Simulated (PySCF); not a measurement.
Gas-phase reaction: 2 CHF + C2F6 → 2 CF4 + C2H2 (acetylene)

Method: PySCF energies (xtb for GFN2) plus ideal-gas RRHO corrections (1 bar). † marks an energy on the PBE0/def2-TZVP geometry and frequencies; other levels use their own. 6-31G* has spherical d functions here. All species are closed-shell singlets. B3LYP is the form with VWN-RPA correlation. CHF: computed as isolated molecules; such fragments, hydroxides, amides, oligomers or adducts are transient or little studied in the gas.

GFN2-xTB gives ΔH°(298 K) = -642 kJ.

Task: What do PBE0/def2-QZVP†, PBE0/def2-TZVP, B3LYP/6-31G* give?

Result: PBE0/def2-QZVP†: -600 kJ; PBE0/def2-TZVP: -599 kJ; B3LYP/6-31G*: -578 kJ. For scale, ΔH°(298 K) is -642 kJ at this level, -571 kJ at ωB97M-V/def2-TZVP†, and runs from -657 to -547 kJ over the 19 levels computed († marks an energy on the PBE0/def2-TZVP geometry).
